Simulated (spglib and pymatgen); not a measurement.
```
LiHoGe
1.0
    7.00699     0.00000     0.00000
   -3.50349     6.06823     0.00000
    0.00000     0.00000     4.21209
Li Ho Ge
3 3 3
Cartesian
  1.63053   0.00000   2.10604
  2.68823   4.65615   2.10604
 -0.81526   1.41208   2.10604
 -2.01906   3.49712   0.00000
  4.03813   0.00000   0.00000
  1.48443   2.57111   0.00000
  0.00000   4.04549   2.10604
  3.50349   2.02274   2.10604
  0.00000   0.00000   0.00000
```

**Question.** Give the reciprocal lattice vectors (with 2π) and the volume of the Brillouin zone.

**Answer.** rows in 1/Å:
```
0.8967  0.5177  0.0000
0.0000  1.0354  0.0000
0.0000  0.0000  1.4917
```

Zone volume 1.385 Å⁻³.

**Question.** How many irreducible k-points remain of a Γ-centred 12×12×10 mesh, with time reversal?

**Answer.** 114 of 1440.

**Question.** Give a standard band path and its points in this reciprocal basis.

**Answer.** This is not unique; one that fits is the path of Hinuma et al. (seekpath, lattice type hP2): Γ–M, M–K, K–Γ, Γ–A, A–L, L–H, H–A, L–M, H–K.

```json
[
 {"point": "Γ", "k1": "0.0000", "k2": "0.0000", "k3": "0.0000"},
 {"point": "M", "k1": "0.5000", "k2": "0.0000", "k3": "0.0000"},
 {"point": "K", "k1": "0.3333", "k2": "0.3333", "k3": "0.0000"},
 {"point": "A", "k1": "0.0000", "k2": "0.0000", "k3": "0.5000"},
 {"point": "L", "k1": "0.5000", "k2": "0.0000", "k3": "0.5000"},
 {"point": "H", "k1": "0.3333", "k2": "0.3333", "k3": "0.5000"}
]
```

The structure is the DFT-relaxed one (GGA, GGA+U or r2SCAN) of Materials Project entry mp-15820. By spglib and pymatgen, symprec 0.01 Å.
